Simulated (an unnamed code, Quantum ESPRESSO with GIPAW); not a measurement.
# 1H and 77Se NMR of YHSe, calculated

Aim: the magnetic shielding tensor of every site in YHSe and the field gradients at its nuclei.

Method: DFT, PBEsol, plane-wave PAW (pslibrary 1.0.0 recipes), scalar-relativistic, GIPAW; a patched development version of the program, in Quantum ESPRESSO with GIPAW 8.0dev (patched build).

## (1) Starting point

It takes space group P-6m2 (No. 187, hexagonal). Conventional cell: a = 3.841 Å, b = 3.841 Å, c = 3.916 Å, α = 90.00°, β = 90.00°, γ = 120.00°. Nearest to Y lie 3 H at 2.22 Å and 6 Se at 2.96 Å. Nearest to Se lie 6 Y at 2.96 Å and 6 H at 2.96 Å. Nearest to H lie 3 Y at 2.22 Å. Farther neighbours and most contacts between anions are not listed.

The cell is a computed entry of the Materials Project; it need not be the form that is stable at ambient conditions.

A relaxation of the atoms beforehand (Quantum ESPRESSO with GIPAW) moved none by more than 0.003 Å.

## (2) Ground state

GIPAW is a response on top of the ground state, so the wavefunctions come first. Their errors pass straight into the induced current, hence the tight threshold. No empty states are asked for: the response is solved without them. The mesh has a spacing of 0.24 Å⁻¹ at most. The PAW files were made with ld1.x from the pslibrary 1.0.0 recipes, with GIPAW reconstruction switched on.

The input, scf.in:

```
&control
  calculation = 'scf'
  prefix = 'x'
  outdir = './tmp/'
  pseudo_dir = './'
/
&system
  ibrav = 0
  nat = 3
  ntyp = 3
  ecutwfc = 65
  ecutrho = 390
  nbnd = 14
/
&electrons
  conv_thr = 1.0d-10
  mixing_beta = 0.7
  electron_maxstep = 100
/
ATOMIC_SPECIES
  Y 88.906 Y.pbesol-spn-kjpaw_psl.1.0.0-gipaw.UPF
  Se 78.971 Se.pbesol-dn-kjpaw_psl.1.0.0-gipaw.UPF
  H 1.008 H.pbesol-kjpaw_psl.1.0.0-gipaw.UPF
CELL_PARAMETERS angstrom
  3.84093134 0.00000000 0.00000000
  -1.92046567 3.32634411 0.00000000
  0.00000000 0.00000000 3.91554956
ATOMIC_POSITIONS crystal
  Y 0.00000000 0.00000000 0.00000000
  Se 0.66666667 0.33333333 0.50000000
  H 0.33333333 0.66666667 0.00000000
K_POINTS automatic
  8 8 7 0 0 0
```

The run is started by

```bash
mpirun -np 4 pw.x -nk 4 -in scf.in > scf.out
```

What it wrote:

```text
using ibrav=0 with symmetry is DISCOURAGED, use correct ibrav instead

     bravais-lattice index     =            0
     lattice parameter (alat)  =       7.2583  a.u.
     unit-cell volume          =     337.5927 (a.u.)^3
     number of atoms/cell      =            3
     number of atomic types    =            3
     number of electrons       =        28.00
     number of Kohn-Sham states=           14
     kinetic-energy cutoff     =      65.0000  Ry
     charge density cutoff     =     390.0000  Ry
     scf convergence threshold =      1.0E-10
     mixing beta               =       0.7000
     number of iterations used =            8  plain     mixing
     Exchange-correlation= SLA-PW-PSX-PSC
                           (   1   4  10   8   0   0   0)
[...]
Y                11.00    88.90600     Y ( 1.00)
     Se               16.00    78.97100     Se( 1.00)
     H                 1.00     1.00800     H ( 1.00)

     12 Sym. Ops. (no inversion) found
[...]
number of k points=    40
[...]
Dense  grid:    43967 G-vectors     FFT dimensions: (  45,  45,  48)

     Smooth grid:    23947 G-vectors     FFT dimensions: (  40,  40,  40)

     Initial potential from superposition of free atoms

     starting charge      27.9962, renormalised to      28.0000
     Starting wfcs are   23 randomized atomic wfcs

     Self-consistent Calculation

     iteration #  1     ecut=    65.00 Ry     beta= 0.70
     Davidson diagonalization with overlap
     ethr =  1.00E-02,  avg # of iterations =  1.2

     Threshold (ethr) on eigenvalues was too large:
     Diagonalizing with lowered threshold

     Davidson diagonalization with overlap
     ethr =  3.64E-04,  avg # of iterations =  1.8

     total energy              =    -678.60808512 Ry
     estimated scf accuracy    <       0.10024389 Ry

     iteration #  2     ecut=    65.00 Ry     beta= 0.70
     Davidson diagonalization with overlap
     ethr =  3.58E-04,  avg # of iterations =  4.0

     total energy              =    -678.62894875 Ry
     estimated scf accuracy    <       0.00738185 Ry

     iteration #  3     ecut=    65.00 Ry     beta= 0.70
[...]
total energy              =    -678.63064871 Ry
     estimated scf accuracy    <       0.00020872 Ry

[...]
total energy              =    -678.63070342 Ry
[...]
total energy              =    -678.63070845 Ry
[...]
total energy              =    -678.63070874 Ry
[...]
iteration #  7     ecut=    65.00 Ry     beta= 0.70
     Davidson diagonalization with overlap
     ethr =  1.70E-10,  avg # of iterations =  4.0

     total energy              =    -678.63070875 Ry
     estimated scf accuracy    <          6.1E-10 Ry

     iteration #  8     ecut=    65.00 Ry     beta= 0.70
     Davidson diagonalization with overlap
     ethr =  2.19E-12,  avg # of iterations =  5.1

     End of self-consistent calculation
     [one-electron energies left out]

!    total energy              =    -678.63070875 Ry
     total all-electron energy =    -11625.148220 Ry
     estimated scf accuracy    <          7.9E-11 Ry

     The total energy is the sum of the following terms:
     one-electron contribution =    -220.33060434 Ry
     hartree contribution      =     119.20363514 Ry
     xc contribution           =     -46.73696518 Ry
     ewald contribution        =    -195.77308731 Ry
     one-center paw contrib.   =    -334.99368707 Ry

     convergence has been achieved in   8 iterations
[...]
JOB DONE.
```

Hardware: 4 MPI ranks of Arm Neoverse V1, shared host.

It converged in 8 cycles to an estimated accuracy of 8e-11 Ry, on 40 irreducible k-points.

## (3) Magnetic response

The job finds the current that a weak uniform field induces (applied as a long wave, q_gipaw) and the field that this current makes at each nucleus. On atoms with p or d valence electrons much of the paramagnetic part arises close to the nucleus, where the PAW partial waves rebuild the true states. pawproj makes the reconstruction use the PAW data sets' own projectors.

The input, nmr.in:

```
&inputgipaw
  job = 'nmr'
  prefix = 'x'
  tmp_dir = './tmp/'
  restart_mode = 'from_scratch'
  verbosity = 'low'
  q_gipaw = 0.01
  spline_ps = .true.
  conv_threshold = 1.0d-11
  use_nmr_macroscopic_shape = .false.
  pawproj(1) = .true.
  pawproj(2) = .true.
  pawproj(3) = .true.
/
```

The run is started by

```bash
mpirun -np 4 gipaw.x -in nmr.in > nmr.out
```

What it wrote:

```text
[banner, memory and clock lines left out]
[a note of our patched build left out]

     Parallelizing q-star over 1 images

     IMPORTANT: XC functional enforced from input :
     Exchange-correlation= PBESOL
                           (   1   4  10   8   0   0   0)
     Any further DFT definition will be discarded
     Please, verify this is what you really want

[...]
projs nearly linearly dependent: l=0  n1,n2= 1, 2  s=  0.99281050
[...]
projs nearly linearly dependent: l=0  n1,n2= 1, 2  s=  0.99970544
[...]
WARNING: some symmetry operations do not permute x, y and z, so the susceptibility and the shape term are
     wrong: all shieldings move alike (in wurtzite BN nosym gave 13 and 6 ppm more at 3 and 6 points an axis).
     Run pw.x with nosym, and raise the mesh until the susceptibility stays

     alpha_pv=     93.9966 eV

     spline_ps is .false., expect some extrapolation errors

     q-space interpolation up to    78.00 Rydberg

     GIPAW job: nmr
     NMR macroscopic correction: no
[...]
Computing the magnetic susceptibility     isolve=0    ethr=  0.1000E-10
     Starting from scratch
     k-point #    1 of    40      pool #  1
[...]
End of magnetic susceptibility calculation

     f-sum rule (1st term):
           -22.2708         -0.0000          0.0000
            -0.0000        -22.2708          0.0000
             0.0000          0.0000        -22.2658

     f-sum rule (2nd term):
            -0.0554          0.0000          0.0000
             0.0000         -0.0554         -0.0000
             0.0000          0.0000         -0.0519

     f-sum rule (should be   -22.3148):
           -22.3261         -0.0000          0.0000
            -0.0000        -22.3261          0.0000
             0.0000          0.0000        -22.3177

[... susceptibilities left out ...]
     Contributions to the NMR chemical shifts: -------------------------------

     Macroscopic shape contribution in ppm:                    0.00
             0.0000          0.0000          0.0000
             0.0000          0.0000          0.0000
             0.0000          0.0000          0.0000

     Core contribution in ppm:

     Atom  1  Y   pos: (  0.000000  0.000000  0.000000)  core sigma:        3553.05
     Atom  2  Se  pos: (  0.500000  0.288675  0.509714)  core sigma:        2629.72
     Atom  3  H   pos: ( -0.000000  0.577350  0.000000)  core sigma:           0.00

     Bare contribution in ppm:

     Atom  1  Y   pos: (  0.000000  0.000000  0.000000)  bare sigma:          31.38
[...]
Atom  2  Se  pos: (  0.500000  0.288675  0.509714)  bare sigma:          76.83
[...]
Atom  3  H   pos: ( -0.000000  0.577350  0.000000)  bare sigma:          17.17
[...]
Diamagnetic contribution in ppm:

     Atom  1  Y   pos: (  0.000000  0.000000  0.000000)  dia sigma:         -27.90
[...]
Atom  2  Se  pos: (  0.500000  0.288675  0.509714)  dia sigma:         317.72
[...]
Atom  3  H   pos: ( -0.000000  0.577350  0.000000)  dia sigma:           0.95
[...]
Paramagnetic contribution in ppm:

     Atom  1  Y   pos: (  0.000000  0.000000  0.000000)  para sigma:       -2241.31
[...]
Atom  2  Se  pos: (  0.500000  0.288675  0.509714)  para sigma:        -212.11
[...]
Atom  3  H   pos: ( -0.000000  0.577350  0.000000)  para sigma:           0.00
[...]
Paramagnetic US occ-occ contribution in ppm:

     Atom  1  Y   pos: (  0.000000  0.000000  0.000000)  para_oo sigma:          -1.54
[...]
Atom  2  Se  pos: (  0.500000  0.288675  0.509714)  para_oo sigma:           1.07
[...]
Atom  3  H   pos: ( -0.000000  0.577350  0.000000)  para_oo sigma:           0.00
[...]
Paramagnetic US L_R Q_R contribution in ppm:

     Atom  1  Y   pos: (  0.000000  0.000000  0.000000)  para_lq sigma:         985.46
[...]
Atom  2  Se  pos: (  0.500000  0.288675  0.509714)  para_lq sigma:        -883.97
[...]
Atom  3  H   pos: ( -0.000000  0.577350  0.000000)  para_lq sigma:           0.00
[...]
Total NMR chemical shifts in ppm: ---------------------------------------
     (adopting the Simpson convention for anisotropy and asymmetry)-----------

     Atom  1  Y   pos: (  0.000000  0.000000  0.000000)  Total sigma:        2299.15
          2309.8247         -0.0000          0.0000
            -0.0000       2309.8247          0.0000
            -0.0000          0.0000       2277.7990

     Y       1    anisotropy:    -32.03    eta:    0.0000
[...]
Atom  2  Se  pos: (  0.500000  0.288675  0.509714)  Total sigma:        1929.26
          1926.7983          0.0000         -0.0000
             0.0000       1926.7983         -0.0000
             0.0000         -0.0000       1934.1810

     Se      2    anisotropy:      7.38    eta:    0.0000
[...]
Atom  3  H   pos: ( -0.000000  0.577350  0.000000)  Total sigma:          18.12
            15.5937          0.0000          0.0000
             0.0000         15.5937         -0.0000
            -0.0000          0.0000         23.1671

     H       3    anisotropy:      7.57    eta:    0.0000
[...]
```

The f-sum rule is met to 0.011 of 22.3 (0.05 %). Converged shieldings require that this miss be small, but a small miss does not prove them. gipaw.x warns that with these symmetry operations the susceptibility and the shape term are unreliable; the other terms are not touched.

From the symmetric part of each tensor, with principal values σ11 ≤ σ22 ≤ σ33: σ_iso is their mean, the span is σ33 − σ11 and the skew 3(σ_iso − σ22)/span. (gipaw.x prints an anisotropy in another convention.)

| site | atom no. | atoms in cell | σ_iso (ppm) | span (ppm) | skew |
| --- | --- | --- | --- | --- | --- |
| Y | 1 | 1 | 2299.1 | 32.0 | -1.00 |
| Se | 2 | 1 | 1929.3 | 7.4 | 1.00 |
| H | 3 | 1 | 18.12 | 7.57 | 1.00 |

The macroscopic shape term is switched off. For a spherical sample the valence susceptibility of this run would add about 12 ppm to every site, a rough estimate, since the susceptibility converges slowly and lacks part of the PAW terms, above all in hexagonal and trigonal cells. Differences within the crystal don't depend on it, but shieldings of different compounds can't be compared to better than a few ppm without it.

An axis of order three or more runs through Y, Se and H, so two principal values coincide and the skew is ±1. In this run the largest span among the lighter atoms is that of H (site symmetry -6m2), with principal values 15.59, 15.59 and 23.17 ppm.

## (4) Field gradients

2H has a quadrupole moment, which couples to the field gradient and broadens the lines. The gradient is a property of the ground-state density and needs no response; it is taken from a second code that counts the whole PAW charge. C_Q = eQV_zz/h, with Q = 0.00285783 barn for 2H.

This step: DFT, PBEsol, plane-wave PAW, default files (PAW set soft_2), scalar-relativistic, field gradients (unnamed code), on the same atoms.

The input, input.yaml:

```yaml
crystal:
  lattice:
    - [3.8409313358, 0.0, 0.0]
    - [-1.9204656679, 3.326344111, 0.0]
    - [0.0, 0.0, 3.91554956]
  atoms:
    - { symbol: "Y", position: [0.0, 0.0, 0.0] }
    - { symbol: Se, position: [0.66666667, 0.33333333, 0.5] }
    - { symbol: H, position: [0.33333333, 0.66666667, 0.0] }
kpoints:
  mp_grid: { grid: [8, 8, 7] }
scf:
  occupations: { method: fixed }
hamiltonian:
  xc: pbesol
  pseudopotentials: { kind: paw, frozen_core: stored }
output:
  forces: false
  stress: false
  efg: { quadrupole_moments_barn: { H: 0.00285783 } }
  write_density: true
  write_potential: true
  elf: true
  volumetric_format: npy
```

The run is started by

```bash
dft run input.yaml --threads 4 --pin off --max-ram 8192MiB --backend cpu --events-out ev --progress --plain --runs-dir out
```

What it wrote:

```text
[... set-up, SCF cycles and energies left out ...]
--- PAW observables at the nuclei: V_zz in 10²¹ V/m², potentials from the cell's mean, atoms counted from 1 ---
  atom   1  Y  V_zz =    +2.957703   η = 0.0000   by run symmetry: allowed
  atom   2  Se V_zz =    +4.641185   η = 0.0000   by run symmetry: allowed
  atom   3  H  V_zz =    -0.477179   η = 0.0000   by run symmetry: allowed   C_q = -0.0330 MHz
--- Band table (eV; the first three rows and the last of 40) ---
  k-point 0: bands = ["-36.6805", "-36.6777", "-36.6777", "-36.6542", "-36.6542", "-31.6856", "-11.7073", "-11.6063", "-11.6063", "-2.8710", "6.7396", "8.6366", "8.7685", "8.7685", "11.7105", "14.1010", "14.1010", "14.3129"]
  k-point 1: bands = ["-36.6804", "-36.6777", "-36.6777", "-36.6542", "-36.6542", "-31.6840", "-11.7489", "-11.6034", "-11.6034", "-2.7310", "6.0168", "8.8444", "8.8444", "9.1622", "12.0467", "13.1708", "13.1708", "14.9471"]
  k-point 2: bands = ["-36.6802", "-36.6777", "-36.6777", "-36.6542", "-36.6542", "-31.6804", "-11.8402", "-11.5967", "-11.5967", "-2.3921", "4.8923", "9.0213", "9.0213", "9.8502", "12.4309", "12.4309", "13.0362", "14.6799"]
  k-point 39: bands = ["-36.6797", "-36.6782", "-36.6779", "-36.6540", "-36.6538", "-31.6533", "-11.8306", "-11.8051", "-11.7473", "-1.8888", "6.3230", "6.7293", "7.3603", "7.7705", "14.4226", "14.6052", "15.4214", "15.7610"]

[the lines on potentials at the nuclei are left out]
```

Elapsed: 2.6 s, on 4 threads; peak memory 0.39 GiB.

## (5) From shieldings to shifts

Covalently bonded atoms count as neighbours within 1.18 times the sum of their radii. Otherwise a cation's neighbours lie within 1.2 times its shortest bond (1.3 for large cations, each anion's radius taken off where they differ), and an anion's are the cations that count it.

| site | atom no. | atoms in cell | surroundings | bonds (Å) | σ_iso (ppm) | C_Q (MHz) | η_Q |
| --- | --- | --- | --- | --- | --- | --- | --- |
| Y | 1 | 1 | YSe6H3 | 2.22 to 2.96 | 2299.1 | - | - |
| Se | 2 | 1 | bound to Y6 | 2.958 | 1929.3 | - | - |
| H | 3 | 1 | bound to Y3 | 2.218 | 18.12 | -0.033 | 0.00 |

(Part 1 of 2 ends here.)

[Banner, clock, file and message-heading lines were taken out of the pw.x and gipaw.x logs.]

[Logs are printed without paths, hosts, clocks, repeated set-up lines and the standing remarks that a program may print on its own settings, such as how far it seeks lower states.]

[Hosts, paths, dates, database ids (printed as entryN), source tags and the programs' standing remarks are cut or masked in the printed files.]

[Where no reference line passes its bar on scatter, no shift is given, so a measured shift of this compound may stand uncompared.]
